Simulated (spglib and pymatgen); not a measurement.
Ca₂Ru₂O₇ in Fd-3m

```cif
data_Ca16O56Ru16
_chemical_formula_sum 'Ca16 Ru16 O56'
_space_group_name_H-M_alt 'Fd-3m :1'
_space_group_IT_number 227
_space_group_name_Hall 'F 4d 2 3 -1d'
_cell_length_a 10.23772
_cell_length_b 10.23772
_cell_length_c 10.23772
_cell_angle_alpha 90.000
_cell_angle_beta 90.000
_cell_angle_gamma 90.000
loop_
_atom_site_label
_atom_site_type_symbol
_atom_site_symmetry_multiplicity
_atom_site_Wyckoff_symbol
_atom_site_fract_x
_atom_site_fract_y
_atom_site_fract_z
_atom_site_occupancy
Ca1 Ca 16 c 0.12500 0.12500 0.12500 1
Ru1 Ru 16 d 0.62500 0.62500 0.62500 1
O1 O 48 f 0.00000 0.00000 0.30452 1
O2 O 8 a 0.00000 0.00000 0.00000 1
```

Question: Do the factor-group analysis of the Γ-point phonons.

Answer: Point group m-3m, 22 atoms in the primitive cell, 66 modes. Γ = A1g + Eg + 2T1g + 4T2g + 3A2u + 3Eu + 8T1u + 4T2u. Acoustic: T1u. IR active: 7T1u. Raman active: A1g + Eg + 4T2g. Silent: 2T1g + 3A2u + 3Eu + 4T2u. (Labels as in phonopy's character tables, standard setting.)

Question: State what symmetry allows for the dielectric, piezoelectric and elastic tensors.

Answer: 
- Point group: m-3m
- Centre of inversion: yes
- Chiral (Sohncke) group: no
- Spontaneous polarisation: forbidden
- Dielectric tensor: 1 independent; non-zero ε11, ε22, ε33
- Piezoelectric tensor: all zero
- Elastic tensor: 3 independent; non-zero C11, C12, C13, C22, C23, C33, C44, C55, C66

(Cartesian frame: a along x, b in the xy plane; Voigt indices.)

The structure is the DFT-relaxed one (GGA, GGA+U or r2SCAN) of Materials Project entry mp-554638. Analysis: spglib and pymatgen, 0.01 Å.
